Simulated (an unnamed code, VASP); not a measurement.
# Cross-check of NiPtS2 between VASP and the unnamed code

Wanted: the spread between two codes on one cell, functional and k mesh. The two relaxations start from unlike cells of this crystal (the structure described is the unnamed code's start), so only their ends are compared.

Calculated with the unnamed code; plane waves, with VASP 6.6.1 beside it; PBE.

The structure was built from a prototype and need not be the compound's stable phase.

**1. The starting structure**

Symmetry: Pmmm, No. 47, orthorhombic system. The conventional cell has a = 4.819 Å, b = 4.819 Å, c = 5.993 Å, α = 90.00°, β = 90.00°, γ = 90.00°. Nearest to Pt lie 4 S at 2.84 Å. Ni has 4 S at 2.84 Å nearest. Nearest to S lie 2 Ni at 2.84 Å and 2 Pt at 2.84 Å. As first built, before any earlier steps moved the atoms or strained the cell (in the runner's words): half of the Pt replaced by Ni in the P4_2/mmc structure of PtS. Farther neighbours and most contacts between anions are not listed.

**2. The unnamed code: relaxation of cell and atoms, PBE**

The unnamed code runs on its default PAW (the set named soft_2) files.

The relaxed volume is the usual yardstick between codes: in a stiff, nearly cubic crystal its relative difference is about their pressure difference at one cell divided by the bulk modulus.

input.yaml reads:

```yaml
crystal:
  lattice:
    - [4.81855768, 0.0, 0.0]
    - [0.0, 4.81855768, 0.0]
    - [0.0, 0.0, 5.9926473]
  atoms:
    - { symbol: Pt, position: [0.0, 0.5, 0.0] }
    - { symbol: Ni, position: [0.5, 0.0, 0.5], spin: 1.0 }
    - { symbol: S, position: [0.0, 0.0, 0.75] }
    - { symbol: S, position: [0.0, 0.0, 0.25] }
magnetization:
  spin_polarized: true
kpoints:
  mp_grid: { grid: [5, 5, 4] }
scf:
  occupations: { method: fermi_dirac, width: 0.05 }
hamiltonian:
  xc: pbe
output:
  forces: true
  stress: true
  write_density: true
  write_potential: true
  elf: true
  volumetric_format: npy
relax:
  f_tol: 0.02
  max_steps: 50
  cell: {}
```

Started as:

```sh
dft run input.yaml --threads 1 --pin off --max-ram 4096MiB --backend cpu --events-out ev --progress --plain --runs-dir out
```

Numbers of over 12 decimals in the logs are rounded to 6 here.

Output:

```text
Engine: dft, aarch64-unknown-linux-gnu
Pseudopotentials: kind: paw
Pseudopotential: Pt, paw, valence charge 18, recommended cutoff 420 eV (normal), Pt.paw
Pseudopotential: Ni, paw, valence charge 18, recommended cutoff 420 eV (normal), Ni.paw
Pseudopotential: S, paw, valence charge 6, recommended cutoff 420 eV (normal), S.paw
Functional definition: PBE
  parameter kappa = 0.804
  parameter beta = 0.066725
  exchange = pbe_x(kappa = kappa, mu = beta*pi^2/3)
  correlation = pbe_c(beta = beta)
Crystal: 4 atoms, lattice volume = 139.140 Å³
Basis set: ecut = 420 eV, 2681 PW (Γ), exchange–correlation on 72×72×90 points (8 copies of the dense FFT grid, shifted against one another)
Bands: 30, of which v1, the nominal top of the filled ones, is band 24 counted from 1 (23 counted from 0)
Symmetry: 8 space group operations
Space group: Pmmm (ITA 47), of the structure as read, at distance tolerance 5.2e-5 Å
Magnetic group: BNS 47.249 (UNI 347), of the structure as read, at distance tolerance 5.2e-5 Å
k-points: 27 of 100
Non-local potential: Pt, projectors of the file, l = 0: 3, l = 1: 2, l = 2: 2, l = 3: 1
Non-local potential: Ni, projectors of the file, l = 0: 3, l = 1: 2, l = 2: 3, l = 3: 1
Non-local potential: S, projectors of the file, l = 0: 2, l = 1: 2, l = 2: 2
PAW form: soft (Blöchl's): semilocal exchange-correlation on the pseudo side does not see the compensation charge
PAW one-centre angular grid: Pt, 590 points (default); XC on 64 Gauss nodes
PAW one-centre angular grid: Ni, 590 points (default); XC on 64 Gauss nodes
PAW one-centre angular grid: S, 110 points (default); XC on 64 Gauss nodes
Initial density: superposition of atomic densities (chi_scale 0.1, normalization cell, long waves kept (reshape's long-wave potential 0.10 eV rms))
Starting moments: Σ|m| = 1 μB on 1 of 4 sites
Initial wavefunctions: pseudopotential atomic-orbital guess
Functional: x = pbe(κ = 0.804, μ = 0.219515), c = pbe(β = 0.066725)
SCF iter   1: F=—  HF=-20162.001341 eV  |F-HF|=—  |Δ(HF+E_count)|=         —  Δρ=1.04e-1 (↑7.11e-2 ↓1.04e-1)  dr2=6.60e1  dr2_m=5.71e-1  M=0.486 μB ∫|m|=0.564 μB  β_m=0.30  ethr=3.10e-3  ⟨swp⟩=6.1  Hψ=6693  notcnv=0
Mixer restart at iter 1: flushing history
preconditioner: auto → none  [metal: Δε(μ)=0.021 eV  Ē_g=5.288 eV  σ=0.050 eV  W_gap=0.10  n_scr=28 (ndim 8)  ℏωp=17.8 eV  f_vac=0.226  D(μ)=12.85/eV (n_scr^D=154)  sad-step TF]
SCF iter   2: F=—  HF=-20162.801482 eV  |F-HF|=—  |Δ(HF+E_count)|=   8.00e-1  Δρ=2.84e-2 (↑2.24e-2 ↓2.84e-2)  dr2=2.49e0  dr2_m=4.50e-2  M=0.909 μB ∫|m|=0.980 μB  β_m=0.28  ethr=3.10e-3  ⟨swp⟩=3.1  Hψ=4362  notcnv=0  defer=1
SCF iter   3: F=—  HF=-20161.966306 eV  |F-HF|=—  |Δ(HF+E_count)|=   8.35e-1  Δρ=1.63e-2 (↑1.13e-2 ↓1.63e-2)  dr2=4.79e-1  dr2_m=5.34e-2  M=0.937 μB ∫|m|=1.016 μB  β_m=0.41  ethr=3.10e-3  ⟨swp⟩=2.0  Hψ=2889  notcnv=0  defer=14
SCF iter   4: F=—  HF=-20161.951100 eV  |F-HF|=—  |Δ(HF+E_count)|=   1.52e-2  Δρ=1.02e-2 (↑8.34e-3 ↓1.02e-2)  dr2=5.41e-1  dr2_m=3.01e-2  M=0.921 μB ∫|m|=1.070 μB  β_m=0.44  ethr=9.97e-4  ⟨swp⟩=2.0  Hψ=2881  notcnv=0  defer=15
SCF iter   5: F=—  HF=-20162.051552 eV  |F-HF|=—  |Δ(HF+E_count)|=   1.00e-1  Δρ=9.82e-3 (↑9.56e-3 ↓9.82e-3)  dr2=6.66e-1  dr2_m=6.24e-3  M=0.921 μB ∫|m|=1.059 μB  β_m=0.33  ethr=9.97e-4  ⟨swp⟩=2.1  Hψ=2545  notcnv=0  defer=15
SCF iter   6: F=—  HF=-20162.002623 eV  |F-HF|=—  |Δ(HF+E_count)|=   4.89e-2  Δρ=4.89e-3 (↑1.95e-3 ↓4.89e-3)  dr2=1.38e-2  dr2_m=1.12e-2  M=0.960 μB ∫|m|=1.160 μB  β_m=0.44  ethr=9.97e-4  ⟨swp⟩=2.0  Hψ=2710  notcnv=0  defer=18
SCF iter   7: F=—  HF=-20162.013661 eV  |F-HF|=—  |Δ(HF+E_count)|=         —  Δρ=7.05e-3 (↑3.07e-3 ↓7.05e-3)  dr2=6.38e-2  dr2_m=2.81e-2  M=1.068 μB ∫|m|=1.248 μB  β_m=0.44  ethr=2.88e-5  ⟨swp⟩=2.2  Hψ=2607  notcnv=0  defer=18
Mixer restart at iter 7: flushing history
SCF iter   8: F=—  HF=-20162.049688 eV  |F-HF|=—  |Δ(HF+E_count)|=   3.60e-2  Δρ=1.09e-2 (↑8.01e-3 ↓1.09e-2)  dr2=7.89e-1  dr2_m=1.04e-2  M=0.914 μB ∫|m|=1.153 μB  β_m=0.21  ethr=2.88e-5  ⟨swp⟩=2.9  Hψ=3288  notcnv=0  defer=18  recentre
[...]
the starting moments were not kept: the SCF closed with an absolute magnetisation of 2.1e-6 μB, where they sum to 1 μB in size (1 site). That is at most 0.1 of that sum. Measured as dr2_m measures the in/out step, that magnetisation stands 7.3e-13 eV from none, at or under the dr2_threshold of 2.1e-7 eV: it is no larger than a step whose dr2_m would equal this threshold.
SCF 10 converged in 8 iterations: F = -20168.414250 eV  dr2 = 1.60e-7
relax step  10: F+E_penalty+E_count = -20168.41425028 eV  Δ(F+E_penalty+E_count) = -2.449e-4 eV  max|allowed force component| = 9.371e-4 eV/Å  Δτ_max = 0.0016 Å  P = -0.005 GPa  Ω = 69.840 Å³  energy of the carried Pulay correction = +1.052e-2 eV  (8 SCF iters, dr2 threshold 2.14e-7 eV, accepted)
Basis set: ecut = 420 eV, 1359 PW (Γ), exchange–correlation on 48×48×80 points (8 copies of the dense FFT grid, shifted against one another)
Initial wavefunctions: pseudopotential atomic-orbital guess (no wavefunctions were taken with the density)
[...]
preconditioner: auto → none  [insulator: Δε(μ)=0.271 eV  Ē_g=8.872 eV  σ=0.050 eV  W_gap=0.87  n_scr=16 (ndim 8)  ℏωp=25.1 eV  f_vac=0.021  D(μ)=0.28/eV (n_scr^D=0)  ε∞_Penn≈9.0]
[...]
SCF iter   3: F=—  HF=-20168.407919 eV  |F-HF|=—  |Δ(HF+E_count)|=   3.77e-5  Δρ=2.24e-4 (↑2.24e-4 ↓2.24e-4)  dr2=6.90e-5  dr2_m=2.41e-12  M=-0.000 μB ∫|m|=0.000 μB  β_m=0.34  ethr=7.67e-7  ⟨swp⟩=2.0  Hψ=2482  notcnv=0
SCF iter   4: F=—  HF=-20168.407932 eV  |F-HF|=—  |Δ(HF+E_count)|=   1.28e-5  Δρ=5.60e-5 (↑5.60e-5 ↓5.60e-5)  dr2=1.10e-5  dr2_m=4.29e-13  M=-0.000 μB ∫|m|=0.000 μB  β_m=0.35  ethr=1.44e-7  ⟨swp⟩=2.5  Hψ=2200  notcnv=0
SCF iter   5: F=—  HF=-20168.407951 eV  |F-HF|=—  |Δ(HF+E_count)|=   1.93e-5  Δρ=4.51e-5 (↑4.51e-5 ↓4.51e-5)  dr2=5.34e-6  dr2_m=2.19e-13  M=-0.000 μB ∫|m|=0.000 μB  β_m=0.45  ethr=2.30e-8  ⟨swp⟩=2.1  Hψ=1928  notcnv=0
SCF iter   6: F=—  HF=-20168.407977 eV  |F-HF|=—  |Δ(HF+E_count)|=   2.54e-5  Δρ=1.96e-5 (↑1.96e-5 ↓1.96e-5)  dr2=1.02e-6  dr2_m=5.64e-14  M=-0.000 μB ∫|m|=0.000 μB  β_m=0.54  ethr=1.11e-8  ⟨swp⟩=2.0  Hψ=2446  notcnv=0
SCF iter   7: F=—  HF=-20168.407988 eV  |F-HF|=—  |Δ(HF+E_count)|=   1.09e-5  Δρ=1.88e-5 (↑1.88e-5 ↓1.88e-5)  dr2=8.31e-7  dr2_m=6.42e-15  M=-0.000 μB ∫|m|=0.000 μB  β_m=0.57  ethr=2.12e-9  ⟨swp⟩=2.0  Hψ=2816  notcnv=0
SCF iter   8: F=—  HF=-20168.407991 eV  |F-HF|=—  |Δ(HF+E_count)|=   3.16e-6  Δρ=8.57e-6 (↑8.57e-6 ↓8.57e-6)  dr2=1.91e-7  dr2_m=1.61e-15  M=0.000 μB ∫|m|=0.000 μB  β_m=0.69  ethr=1.73e-9  ⟨swp⟩=2.0  Hψ=2816  notcnv=0
SCF iter   9: F=—  HF=-20168.407991 eV  |F-HF|=—  |Δ(HF+E_count)|=   5.71e-7  Δρ=7.22e-7 (↑7.22e-7 ↓7.22e-7)  dr2=1.18e-9  dr2_m=2.02e-15  M=0.000 μB ∫|m|=0.000 μB  β_m=0.74  ethr=3.98e-10  ⟨swp⟩=2.2  Hψ=2931  notcnv=0
SCF iter  10: F=—  HF=-20168.407991 eV  |F-HF|=—  |Δ(HF+E_count)|=   1.75e-9  Δρ=3.30e-7 (↑3.29e-7 ↓3.30e-7)  dr2=1.98e-10  dr2_m=7.49e-16  M=0.000 μB ∫|m|=0.000 μB  β_m=0.73  ethr=2.45e-12  ⟨swp⟩=2.0  Hψ=2818  notcnv=0
SCF iter  11: F=—  HF=-20168.407991 eV  |F-HF|=—  |Δ(HF+E_count)|=  3.27e-11  Δρ=3.66e-8 (↑3.66e-8 ↓3.65e-8)  dr2=2.33e-12  dr2_m=1.62e-16  M=0.000 μB ∫|m|=0.000 μB  β_m=0.73  ethr=1.00e-12  ⟨swp⟩=2.0  Hψ=2006  notcnv=0
SCF iter  12: F=-20168.407991 eV  HF=-20168.407991 eV  |F-HF|=7.28e-12  |Δ(HF+E_count)|=  3.64e-12  Δρ=4.90e-8 (↑4.89e-8 ↓4.90e-8)  dr2=7.08e-12  dr2_m=6.26e-18  M=0.000 μB ∫|m|=0.000 μB  ethr=1.00e-12  ⟨swp⟩=3.9  Hψ=6572  notcnv=0
the starting moments were not kept: the SCF closed with an absolute magnetisation of 2.6e-9 μB, where they sum to 1 μB in size (1 site). That is at most 0.1 of that sum. Measured as dr2_m measures the in/out step, that magnetisation stands 3.2e-18 eV from none, at or under the dr2_threshold of 4.0e-11 eV: it is no larger than a step whose dr2_m would equal this threshold.
SCF 11 converged in 12 iterations: F = -20168.407991 eV  dr2 = 7.08e-12
relax step  11: F+E_penalty+E_count = -20168.40799140 eV  Δ(F+E_penalty+E_count) = +6.259e-3 eV  max|allowed force component| = 6.366e-6 eV/Å  Δτ_max = 0.0000 Å  P = -0.017 GPa  Ω = 69.840 Å³  stress off target by 2.21e-2 GPa  SCF on the basis re-selected at this cell (its energy is not comparable with the rows above)  (12 SCF iters)
basis re-selected at this cell: Δ(F+E_penalty+E_count) = +6.259e-3 eV, ΔP = -0.012 GPa vs the last step (what re-selecting the basis moved, of the pressure what is left beyond the Pulay correction that the steps carried, after the strain that the cell walked since its last selection, with what the two solves' SCF thresholds leave and, on support functions, any second-order correction that the steps lacked; it is no measure of the basis error at this ecutwfc). The dense FFT grid was sized anew with the basis: this SCF ran on 24×24×40 points, the steps before it on 36×36×45, so part of this shift can come from that change (see relax.cell in the input reference). [rest of the remark cut]
SCF converged after 12 iterations
Magnetization: 0.0000 μB (24.0000 up, 24.0000 down)
Absolute magnetization: 0.0000 μB (∫|ρ↑−ρ↓|, with the PAW one-centre terms)
Spin contamination: 0.0000 ħ² per cell (⟨S²⟩ above its minimum at these occupations)
Per-site moments (μB) at R_I (Å): [(2.1750353339288726e-11, 0.966007), (1.0086420643337324e-9, 0.905948), (-3.631631396538894e-10, 0.905948), (-3.631630721961317e-10, 0.905948)]
Free energy (F): -20168.407991 eV
Harris-Foulkes:  -20168.407991 eV  (|F-HF|=7.28e-12)
Internal energy: -20168.404695 eV  (E = F + TS)
E sigma→0 (E₀):  -20168.406343 eV
Entropy (-TS):   -0.003297 eV (-0.824 meV/atom)
Fermi energy:    10.983714 eV
--- Per-component energies (eV) ---
  E_band       = -707.709205
  E_kinetic    = 1137.674677
  E_local      = -7301.962364  (includes V_loc(G=0)·N_el)
  E_nonlocal   = 893.438866
  E_hartree    = 2989.245557
  E_xc         = -540.903150
  E_vxc        = -587.258092  (∫ρ·V_xc dr)
  E_paw        = -12286.682971  (= ΣΔE_a)
  E_vpaw       = -828.093980  (= ΣTr[D̂ρ^β])
  E_aug_tail   = 0.000745  (compensation charges beyond the density's cutoff)
  E_ewald      = -5059.216056
  E_smearing   = -0.003297  (= −TS)
  E_closure    = 0.000000  (closes the sum)
  Σ components = -20168.407991   (vs F -20168.407991, Δ=0.00e0)
--- Forces (eV/Å), atoms counted from 1 ---
  atom   1  Pt     0.00000000     0.00000000     0.00000000
  atom   2  Ni     0.00000000     0.00000000     0.00000000
  atom   3  S      0.00000000     0.00000000     0.00000637
  atom   4  S      0.00000000     0.00000000    -0.00000637
  max |Σ_I F_I| component: 0.00e0 eV/Å
--- Stress (GPa, compression-positive) ---
       -0.018785       0.000000       0.000000
        0.000000      -0.022146       0.000000
        0.000000       0.000000      -0.010886
  P = ⅓ Tr σ = -0.0173 GPa (-0.173 kbar)
--- Band table (eV; the first three rows and the last of 54) ---
  k-point 0 ↑: bands = [... 20 lower, 9.7572, 9.8466, 9.8866, 10.1369, 13.5404, 14.1075, 14.7592, 16.7529, ... 2 higher]
  k-point 1 ↑: bands = [... 20 lower, 9.7635, 9.8780, 9.9905, 10.1428, 12.9221, 13.2131, 15.4615, 16.5668, ... 2 higher]
  k-point 2 ↑: bands = [... 20 lower, 9.5631, 9.8693, 10.7392, 10.7897, 12.1197, 12.2620, 15.8346, 16.7301, ... 2 higher]
  k-point 26 ↓: bands = [... 20 lower, 9.7561, 10.1870, 10.6313, 10.6853, 11.8334, 12.4740, 14.6186, 14.7897, ... 2 higher]
--- Relaxed structure (10 steps of the walk, 10 accepted, 1 SCFs on fresh bases) ---
  F+E_penalty+E_count = -20168.40799140 eV   max|allowed force component| = 6.366e-6 eV/Å   (the final SCF, on the basis selected at the relaxed cell)
  cell:  # Å, volume = 69.8397 Å³
    - [3.317251, 0.0, 0.0]
    - [0.0, 3.542572, 0.0]
    - [0.0, 0.0, 5.942992]
  atoms:
    - { symbol: Pt, position: [0, 0.5, 2.8947531685650967e-19] }
    - { symbol: Ni, position: [0.5, 0.0, 0.5] }
    - { symbol: S, position: [0, 0.0, 0.742233] }
    - { symbol: S, position: [0, 0.0, 0.257767] }
```

Wall time 4.4 min (1 thread of Arm Neoverse V1, shared host); peak memory 0.54 GiB.

[end of part 1 of 2]

[Lines on the potential files, build, host, timing and source positions are cut from VASP's logs without a mark.]

[Logs are printed without paths, hosts, clocks, repeated set-up lines and the standing remarks that a program may print on its own settings, such as how far it seeks lower states.]

[Hosts, paths, dates, database ids (printed as entryN), source tags and the programs' standing remarks are cut or masked in the printed files.]

[VASP runs that did not converge can be left out without a line of their own.]
